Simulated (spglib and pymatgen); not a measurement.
## SnPt3 in Pm-3m

Space group Pm-3m (No. 221); a = b = c = 4.029 Å, α = β = γ = 90.00°

```json
[
 {"atom": "Sn", "site": "1a", "symmetry": "m-3m", "x": "0.0000", "y": "0.0000", "z": "0.0000"},
 {"atom": "Pt", "site": "3c", "symmetry": "4/mm.m", "x": "0.0000", "y": "0.5000", "z": "0.5000"}
]
```

Question: Decompose the zone-centre vibrations into irreducible representations and say which are IR or Raman active.

Answer: Point group m-3m, 4 atoms in the primitive cell, 12 modes. Γ = 3T1u + T2u. Acoustic: T1u. IR active: 2T1u. Raman active: none. Silent: T2u. (Labels as in phonopy's character tables, standard setting.)

Coordinates from mp-20971 of the Materials Project (computed, not measured). (spglib and pymatgen; tolerance 0.01 Å.)
